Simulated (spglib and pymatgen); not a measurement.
## Zr5Ir3 in P6₃/mcm

```cif
data_Ir6Zr10
_chemical_formula_sum 'Zr10 Ir6'
_space_group_name_H-M_alt 'P63/mcm'
_space_group_IT_number 193
_space_group_name_Hall '-P 6c 2'
_cell_length_a 8.04265
_cell_length_b 8.04265
_cell_length_c 5.52128
_cell_angle_alpha 90.000
_cell_angle_beta 90.000
_cell_angle_gamma 120.000
loop_
_atom_site_label
_atom_site_type_symbol
_atom_site_symmetry_multiplicity
_atom_site_Wyckoff_symbol
_atom_site_fract_x
_atom_site_fract_y
_atom_site_fract_z
_atom_site_occupancy
Zr1 Zr 4 d 0.33333 0.66667 0.00000 1
Zr2 Zr 6 g 0.24300 0.24300 0.25000 1
Ir1 Ir 6 g 0.60263 0.60263 0.25000 1
```

**Question.** How many optical modes are there at Γ, of which symmetry, and which show in IR and Raman spectra?

**Answer.** Point group 6/mmm, 16 atoms in the primitive cell, 48 modes. Γ = 2A1g + 3A2g + B1g + 2B2g + 3E1g + 5E2g + 3A2u + 3B1u + 2B2u + 5E1u + 3E2u. Acoustic: A2u + E1u. IR active: 2A2u + 4E1u. Raman active: 2A1g + 3E1g + 5E2g. Silent: 3A2g + B1g + 2B2g + 3B1u + 2B2u + 3E2u. (Labels as in phonopy's character tables, standard setting.)

Coordinates from mp-1188697 of the Materials Project (computed, not measured). Worked out with spglib and pymatgen to 0.01 Å.
